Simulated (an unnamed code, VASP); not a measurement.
# BAs in two plane-wave programs, part 2 of 2

Aim: how closely do two programs agree when they are given the same cell, functional and k mesh?

VASP 6.6.1 and the unnamed code.

So far: The starting structure; VASP: relaxation of cell and atoms, HSE06.

**3. The unnamed code: relaxation of cell and atoms, HSE06**

Level of this step: the unnamed code beside VASP: Kohn-Sham DFT, plane waves, HSE06 (unnamed code).

The unnamed code runs on its default PAW (the set named soft_2) files.

The same cell, functional, mesh and smearing now go to the unnamed code, which takes its cutoff from its data sets.

input.yaml

```yaml
crystal:
  lattice:
    - [0.0, 2.3885, 2.3885]
    - [2.3885, 0.0, 2.3885]
    - [2.3885, 2.3885, 0.0]
  atoms:
    - { symbol: As, position: [0.75, 0.75, 0.75] }
    - { symbol: B, position: [0.0, 0.0, 0.0] }
hamiltonian:
  xc: { exchange: pbe, correlation: pbe, exx: { coeff: 0.25, omega: 0.2 } }
  pseudopotentials: { kind: paw }
kpoints:
  mp_grid: { grid: [5, 5, 5] }
scf:
  occupations: { method: gaussian, width: 0.03 }
relax:
  f_tol: 0.01
  max_steps: 60
  cell: { stress_tol: 0.05 }
output:
  forces: true
  stress: true
```

Run with:

```
dft run input.yaml --threads 4 --pin off --max-ram 9216MiB --backend cpu --events-out ev --progress --plain --runs-dir out
```

Numbers of over 12 decimals in the logs are rounded to 6 here.

Log:

```text
Engine: dft, aarch64-unknown-linux-gnu
Pseudopotentials: kind: paw
Pseudopotential: As, paw, valence charge 15, recommended cutoff 420 eV (normal), As.paw
Pseudopotential: B, paw, valence charge 3, recommended cutoff 420 eV (normal), B.paw
Functional definition: unnamed
  parameter a_1 = 0.25
  parameter omega_1 = 0.2/angstrom
  exchange = pbe_x + (-a_1)*pbe_x_sr(omega_1) + a_1*exact_x_sr(omega_1)
  correlation = pbe_c
Crystal: 2 atoms, lattice volume = 27.252 Å³
Basis set: ecut = 420 eV, 531 PW (Γ), exchange–correlation on 48×48×48 points (8 copies of the dense FFT grid, shifted against one another)
Bands: 13, of which v1, the nominal top of the filled ones, is band 9 counted from 1 (8 counted from 0)
Symmetry: 24 space group operations
Space group: F-43m (ITA 216), of the structure as read, at distance tolerance 3.0e-5 Å
k-points: 10 of 125 (time reversal used)
Non-local potential: As, projectors of the file, l = 0: 2, l = 1: 2, l = 2: 3, l = 3: 1
Non-local potential: B, projectors of the file, l = 0: 2, l = 1: 2, l = 2: 1
PAW form: soft (Blöchl's): semilocal exchange-correlation on the pseudo side does not see the compensation charge
PAW frozen core: As, regenerated for the run's functional, and the local potential with it (the file was generated under x = pbe(κ = 0.804, μ = 0.219515), c = pbe(β = 0.066725))
PAW frozen core: B, regenerated for the run's functional, and the local potential with it (the file was generated under x = pbe(κ = 0.804, μ = 0.219515), c = pbe(β = 0.066725))
PAW one-centre angular grid: As, 590 points (default); XC on 64 Gauss nodes
PAW one-centre angular grid: B, 110 points (default); XC on 64 Gauss nodes
Initial density: superposition of atomic densities (neutral atoms: chi_scale 0, normalization atom), corrected by the library's trained network
Initial wavefunctions: pseudopotential atomic-orbital guess
Functional: x = pbe(κ = 0.804, μ = 0.219515), c = pbe(β = 0.066725), warm-up for x = pbe(κ = 0.804, μ = 0.219515) + 0.25 (exact − pbe) at short range (hse, ω = 0.2 Å⁻¹), c = pbe(β = 0.066725)
SCF iter   1: F=—  HF=-5012.043305 eV  |F-HF|=—  |Δ(HF+E_count)|=         —  Δρ=1.25e-3  dr2=3.28e-4  ethr=1.77e-3  ⟨swp⟩=5.5  Hψ=523  notcnv=0
preconditioner: auto → none  [insulator: Δε(μ)=1.183 eV  Ē_g=12.417 eV  σ=0.030 eV  W_gap=1.00  n_scr=8 (ndim 8)  ℏωp=20.1 eV  f_vac=0.001  D(μ)=0.00/eV (n_scr^D=0)]
SCF iter   2: F=-5012.043480 eV  HF=-5012.043439 eV  |F-HF|=4.04e-5  |Δ(HF+E_count)|=   1.34e-4  Δρ=5.69e-4  dr2=6.88e-5  ethr=1.82e-6  ⟨swp⟩=4.0  Hψ=357  notcnv=0
SCF 1 stopped early in 2 iterations: F = -5012.043480 eV  dr2 = 6.88e-5
  greatest PAW one-centre occupation: 0.999 electrons in one spin orbital (limit 2), on the As atom at site 0 (counted from 0), in its partial waves of l = 2
Initial density: handed on by an earlier stage of this run
Initial wavefunctions: those handed on with the density
Functional: x = pbe(κ = 0.804, μ = 0.219515) + 0.25 (exact − pbe) at short range (hse, ω = 0.2 Å⁻¹), c = pbe(β = 0.066725)
Exchange kernel: α = 0.2500, screened, ω = 0.2000 Å⁻¹, Wigner–Seitz truncation, v(0) = 1111.5688 eV·Å³, q-mesh 5×5×5, nearest image of the exchange supercell L = 16.89 Å, pair-density grid 15×15×15, without the augmentation charges, whose exchange is taken in its separable form by FFT convolution over the k-point mesh (sized by the pseudopotential files, 20×20×20 at the most), smooth part of the exact exchange by density-matrix convolution
Frozen-core exchange: fock
SCF iter   1: F=—  HF=-5013.448081 eV  |F-HF|=—  |Δ(HF+E_count)|=         —  Δρ=6.58e-3  dr2=6.67e-3  ethr=3.82e-6  ⟨swp⟩=5.5  Hψ=562  notcnv=0
preconditioner: auto → none  [insulator: Δε(μ)=1.818 eV  Ē_g=14.118 eV  σ=0.030 eV  W_gap=1.00  n_scr=8 (ndim 8)  ℏωp=20.1 eV  f_vac=0.001  D(μ)=0.00/eV (n_scr^D=0)]
SCF iter   2: F=—  HF=-5013.440413 eV  |F-HF|=—  |Δ(HF+E_count)|=   7.67e-3  Δρ=3.03e-3  dr2=1.76e-3  ethr=3.82e-6  ⟨swp⟩=4.0  Hψ=428  notcnv=0
SCF iter   3: F=—  HF=-5013.440094 eV  |F-HF|=—  |Δ(HF+E_count)|=   3.19e-4  Δρ=1.31e-3  dr2=3.77e-4  ethr=3.82e-6  ⟨swp⟩=2.8  Hψ=236  notcnv=0
SCF iter   4: F=—  HF=-5013.443903 eV  |F-HF|=—  |Δ(HF+E_count)|=   3.81e-3  Δρ=1.05e-3  dr2=1.13e-4  ethr=8.75e-7  ⟨swp⟩=4.0  Hψ=418  notcnv=0
SCF iter   5: F=—  HF=-5013.443839 eV  |F-HF|=—  |Δ(HF+E_count)|=   6.48e-5  Δρ=3.76e-4  dr2=1.51e-5  ethr=6.20e-7  ⟨swp⟩=3.0  Hψ=271  notcnv=0
iter 6 solved again at ethr=2.76e-9 eV; its pass at ethr=7.51e-8 eV (dr2=4.97e-7 eV) is discarded
SCF iter   6: F=-5013.443830 eV  HF=-5013.443830 eV  |F-HF|=5.75e-7  |Δ(HF+E_count)|=   8.37e-6  Δρ=7.11e-5  dr2=2.09e-6  ethr=2.76e-9  ⟨swp⟩=2.0  Hψ=490  notcnv=0
SCF 2 stopped early in 6 iterations: F = -5013.443830 eV  dr2 = 2.09e-6
hybrid outer 1: dexx = +4.324e-3 eV, tail = 5.46e-5 eV
Exchange kernel: α = 0.2500, screened, ω = 0.2000 Å⁻¹, Wigner–Seitz truncation, v(0) = 1111.5688 eV·Å³, q-mesh 5×5×5, nearest image of the exchange supercell L = 16.89 Å, pair-density grid 15×15×15, without the augmentation charges, whose exchange is taken in its separable form by FFT convolution over the k-point mesh (sized by the pseudopotential files, 20×20×20 at the most), smooth part of the exact exchange by density-matrix convolution
Frozen-core exchange: fock
SCF iter   1: F=—  HF=-5013.444077 eV  |F-HF|=—  |Δ(HF+E_count)|=         —  Δρ=1.08e-4  dr2=1.95e-6  ethr=1.52e-6  ⟨swp⟩=4.2  Hψ=302  notcnv=0
preconditioner: auto → none  [insulator: Δε(μ)=1.857 eV  Ē_g=14.123 eV  σ=0.030 eV  W_gap=1.00  n_scr=8 (ndim 8)  ℏωp=20.1 eV  f_vac=0.001  D(μ)=0.00/eV (n_scr^D=0)]
SCF iter   2: F=—  HF=-5013.444077 eV  |F-HF|=—  |Δ(HF+E_count)|=   2.90e-7  Δρ=1.27e-5  dr2=1.00e-7  ethr=9.42e-9  ⟨swp⟩=4.0  Hψ=354  notcnv=0
SCF iter   3: F=—  HF=-5013.444078 eV  |F-HF|=—  |Δ(HF+E_count)|=   6.83e-7  Δρ=1.33e-5  dr2=2.60e-8  ethr=1.94e-10  ⟨swp⟩=4.0  Hψ=331  notcnv=0
SCF iter   4: F=—  HF=-5013.444078 eV  |F-HF|=—  |Δ(HF+E_count)|=   5.02e-9  Δρ=2.89e-6  dr2=3.25e-9  ethr=1.35e-10  ⟨swp⟩=2.0  Hψ=220  notcnv=0
SCF iter   5: F=-5013.444078 eV  HF=-5013.444078 eV  |F-HF|=1.04e-9  |Δ(HF+E_count)|=   1.55e-8  Δρ=2.16e-6  dr2=1.49e-9  ethr=5.36e-12  ⟨swp⟩=4.0  Hψ=336  notcnv=0
SCF 3 stopped early in 5 iterations: F = -5013.444078 eV  dr2 = 1.49e-9
hybrid outer 2: dexx = +8.784e-7 eV, tail = 2.44e-8 eV, Δε = 2.78e-3 eV (about 1.06e-4 eV left of the loop's levels)
Exchange kernel: α = 0.2500, screened, ω = 0.2000 Å⁻¹, Wigner–Seitz truncation, v(0) = 1111.5688 eV·Å³, q-mesh 5×5×5, nearest image of the exchange supercell L = 16.89 Å, pair-density grid 15×15×15, without the augmentation charges, whose exchange is taken in its separable form by FFT convolution over the k-point mesh (sized by the pseudopotential files, 20×20×20 at the most), smooth part of the exact exchange by density-matrix convolution
Frozen-core exchange: fock
SCF iter   1: F=—  HF=-5013.444078 eV  |F-HF|=—  |Δ(HF+E_count)|=         —  Δρ=1.18e-6  dr2=2.96e-10  ethr=6.77e-10  ⟨swp⟩=6.1  Hψ=360  notcnv=0
SCF iter   2: F=-5013.444078 eV  HF=-5013.444078 eV  |F-HF|=3.64e-12  |Δ(HF+E_count)|=  1.72e-10  Δρ=2.14e-7  dr2=1.55e-11  ethr=1.58e-12  ⟨swp⟩=4.0  Hψ=354  notcnv=0
SCF 4 converged in 2 iterations: F = -5013.444078 eV  dr2 = 1.55e-11
  Residual-converged pass: ⟨swp⟩=3.9  Hψ=339  notcnv=0  max |occ|·‖R‖ = 9.3e-9 eV (tolerance 1.0e-8 eV)  dr2=1.56e-11  dr2_onsite=3.79e-12  max |Δocc| = 0.0e0
hybrid outer 3: dexx = +7.356e-11 eV, tail = 3.99e-11 eV, Δε = 2.86e-5 eV (about 3.09e-6 eV left of the loop's levels)
relax step   1: F+E_penalty+E_count = -5013.44407768 eV  Δ(F+E_penalty+E_count) = +0.000e0 eV  max|allowed force component| = 2.946e-16 eV/Å  Δτ_max = 0.0000 Å  P = -0.335 GPa  Ω = 27.252 Å³  (15 SCF iters, accepted)
[...]
relax step   2: F+E_penalty+E_count = -5013.44416839 eV  Δ(F+E_penalty+E_count) = -9.071e-5 eV  max|allowed force component| = 8.507e-17 eV/Å  Δτ_max = 0.0000 Å  P = -0.079 GPa  Ω = 27.205 Å³  energy of the carried Pulay correction = +2.884e-5 eV  (13 SCF iters, accepted)
[...]
relax step   3: F+E_penalty+E_count = -5013.44418084 eV  Δ(F+E_penalty+E_count) = -1.245e-5 eV  max|allowed force component| = 8.478e-17 eV/Å  Δτ_max = 0.0000 Å  P = +0.000 GPa  Ω = 27.190 Å³  energy of the carried Pulay correction = +3.769e-5 eV  (12 SCF iters, accepted)
[...]
relax step   4: F+E_penalty+E_count = -5013.44411917 eV  Δ(F+E_penalty+E_count) = +6.167e-5 eV  max|allowed force component| = 6.100e-17 eV/Å  Δτ_max = 0.0000 Å  P = -0.001 GPa  Ω = 27.190 Å³  stress off target by 1.11e-3 GPa  SCF on the basis re-selected at this cell (its energy is not comparable with the rows above)  (7 SCF iters)
basis re-selected at this cell: Δ(F+E_penalty+E_count) = +6.167e-5 eV, ΔP = -0.001 GPa vs the last step (what re-selecting the basis moved, of the pressure what is left beyond the Pulay correction that the steps carried, after the strain that the cell walked since its last selection, with what the two solves' SCF thresholds leave and, on support functions, any second-order correction that the steps lacked; it is no m [...]
hybrid SCF converged: 2 outer / 7 inner (+0 warm-up), last move |dexx| = 1.51e-12 eV, tail = 5.38e-12 eV
Stability not checked: this state was not tested for a lower state beside it, because the functional holds exact exchange (a hybrid, or Hartree-Fock), whose exchange loop this test does not read (fock_operator; see scf.lower_state_search)
Free energy (F): -5013.444119 eV
Frozen-core exchange: fock
Harris-Foulkes:  -5013.444119 eV  (|F-HF|=1.82e-12)
Internal energy: -5013.444119 eV  (E = F + TS)
E sigma→0 (E₀):  -5013.444119 eV
Fermi energy:    11.698381 eV
--- Per-component energies (eV) ---
  E_band       = -256.686044
  E_kinetic    = 151.328805
  E_local      = -1691.677325  (includes V_loc(G=0)·N_el)
  E_nonlocal   = -658.791272
  E_hartree    = 940.251657
  E_xc         = -90.221682
  E_vxc        = -94.641466  (∫ρ·V_xc dr)
  E_exx        = -66.992903  (= α·E_x^exact, valence–valence)
  E_paw        = -1869.471749  (= ΣΔE_a)
  E_vpaw       = 290.577715  (= ΣTr[D̂ρ^β])
  E_aug_tail   = 0.000007  (compensation charges beyond the density's cutoff)
  E_ewald      = -1727.096948
  E_core_change = -0.772710  (= ΣΔE_core)
  E_smearing   = -0.000000  (= −TS)
  E_closure    = -0.000000  (closes the sum)
  Σ components = -5013.444119   (vs F -5013.444119, Δ=9.09e-13)
--- Forces (eV/Å), atoms counted from 1 ---
  atom   1  As     0.00000000     0.00000000     0.00000000
  atom   2  B     -0.00000000     0.00000000     0.00000000
  max |Σ_I F_I| component: 1.37e-16 eV/Å
--- Stress (GPa, compression-positive) ---
       -0.001114       0.000000       0.000000
        0.000000      -0.001114       0.000000
       -0.000000       0.000000      -0.001114
  P = ⅓ Tr σ = -0.0011 GPa (-0.011 kbar)
--- Band table (eV; the first three rows and the last of 10) ---
  k-point 0: bands = [... 5 lower, -6.2034, 10.7711, 10.7711, 10.7711, 14.9175, 14.9175]
  k-point 1: bands = [... 5 lower, -5.4854, 6.6841, 9.8309, 9.8309, 14.9173, 16.1206]
  k-point 2: bands = [... 5 lower, -3.6027, 2.0182, 8.8986, 8.8986, 14.4440, 16.5569]
  k-point 9: bands = [... 5 lower, -2.0427, 2.2998, 4.7933, 6.2352, 16.1312, 17.0745]
  guard bands above this table: 2 of the run's 13 bands. The solve was not asked for them (output.publish_guard_bands: true or output.eigenvalues: true publishes all)
--- Relaxed structure (3 steps of the walk, 3 accepted, 1 SCFs on fresh bases) ---
  F+E_penalty+E_count = -5013.44411917 eV   max|allowed force component| = 6.100e-17 eV/Å   (the final SCF, on the basis selected at the relaxed cell)
  cell:  # Å, volume = 27.1899 Å³
    - [0, 2.386672, 2.386672]
    - [2.386672, 0, 2.386672]
    - [2.386672, 2.386672, 0]
  atoms:
    - { symbol: As, position: [0.750000, 0.750000, 0.750000] }
    - { symbol: B, position: [0, 0, 0] }
```

Elapsed: 11 s, on 4 threads of Arm Neoverse V2, shared host; peak memory 0.64 GiB; 39 s of CPU time.

**4. Differences**

Known differences besides the PAW data sets themselves: exact exchange at q = 0 is treated differently, which shows on coarse meshes; VASP keeps PBE cores, the unnamed code makes them for the functional; both relaxations stop at a tolerance, which leaves soft axes loose, and VASP keeps its plane-wave basis; the data sets hold 18 valence electrons in the unnamed code (default PAW (the set named soft_2) files) and 8 in VASP; the cutoff is 420 eV in the unnamed code and 450 eV in VASP; the unnamed code adds a Pulay correction to the stress that steers its cell, VASP none; VASP takes a coarser grid for exact exchange (PRECFOCK = Fast). Total energies have different zeros and are not compared.

Compared:

| quantity | unnamed code | VASP | difference |
| --- | --- | --- | --- |
| volume (Å³) | 27.19 | 27.17 | +0.07 % |
| edge a after relaxation, in the typed setting (Å) | 3.375 | 3.374 | +0.02 % |

The walks stopped with 0.00 GPa left in the unnamed code and 0.02 GPa in VASP; each walk ends within a tolerance, so the volume difference is uncertain by about these residues over the bulk modulus, most in soft cells.

**5. Results**

| Quantity | Value |
| --- | --- |
| difference in volume (relaxation of cell and atoms, HSE06) | 0.066 % |

**Reading.** The difference in volume is 0.066 % (relaxation of cell and atoms, HSE06), within the 1.2 % picked in this series as the mark of a large difference, as far as the stopping tolerances let one tell. Differences of this kind measure data sets and numerical settings, not the functional's error against experiment.

[Lines on the potential files, build, host, timing and source positions are cut from VASP's logs without a mark.]

[Logs are printed without paths, hosts, clocks, repeated set-up lines and the standing remarks that a program may print on its own settings, such as how far it seeks lower states.]

[Hosts, paths, dates, database ids (printed as entryN), source tags and the programs' standing remarks are cut or masked in the printed files.]
